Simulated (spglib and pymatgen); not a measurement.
```
CELL_PARAMETERS angstrom
      0.00000     4.54326     4.54326
      4.54326     0.00000     4.54326
      4.54326     4.54326     0.00000
ATOMIC_POSITIONS crystal
  Rb 0.75000 0.75000 0.75000
  Rb 0.25000 0.25000 0.25000
  Y  0.50000 0.50000 0.50000
  Ag 0.00000 0.00000 0.00000
  F  0.73700 0.26300 0.26300
  F  0.26300 0.73700 0.73700
  F  0.26300 0.73700 0.26300
  F  0.73700 0.26300 0.73700
  F  0.26300 0.26300 0.73700
  F  0.73700 0.73700 0.26300
```

Problem. Compute the reciprocal basis b1, b2, b3 (a_i·b_j = 2π δ_ij).

Solution. rows in 1/Å:
```
-0.6915   0.6915   0.6915
 0.6915  -0.6915   0.6915
 0.6915   0.6915  -0.6915
```

Zone volume 1.323 Å⁻³.

Problem. Reduce the Γ-centred 6×6×6 Monkhorst–Pack mesh by symmetry and time reversal: how many points are left?

Solution. 16 of 216.

Coordinates from mp-1110786 of the Materials Project (computed, not measured). Analysis: spglib and pymatgen, 0.01 Å.
